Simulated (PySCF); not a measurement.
Gas-phase reaction: TiCl2(OH)2 + 4 Cl ⇌ TiCl4 + 2 HOCl

Energies from PySCF, thermal terms from the rigid-rotor harmonic-oscillator model, ideal gas at 1 bar. † marks an energy on the PBE0/def2-TZVP geometry and frequencies; other levels use their own. MP2 freezes the core. Open shells (unrestricted): Cl (multiplicity 2); the rest are closed-shell singlets. Spin-orbit splitting is ignored; it lowers the true energy and changes the entropy of Cl. TiCl2(OH)2: computed as isolated molecules; such fragments, hydroxides, amides, oligomers or adducts are transient or little studied in the gas. MP2 isn't extrapolated to the basis-set limit.

PBE0/def2-SVP† gives ΔH°(298 K) = -328 kJ.

Question: What do BLYP/def2-TZVP†, PBE0/def2-TZVP, MP2/def2-TZVPP† give?

Answer: BLYP/def2-TZVP†: -365 kJ; PBE0/def2-TZVP: -379 kJ; MP2/def2-TZVPP†: -384 kJ. For scale, ΔH°(298 K) is -328 kJ at this level, -379 kJ at ωB97M-V/def2-TZVP†, and runs from -576 to 70 kJ over the 19 levels computed.
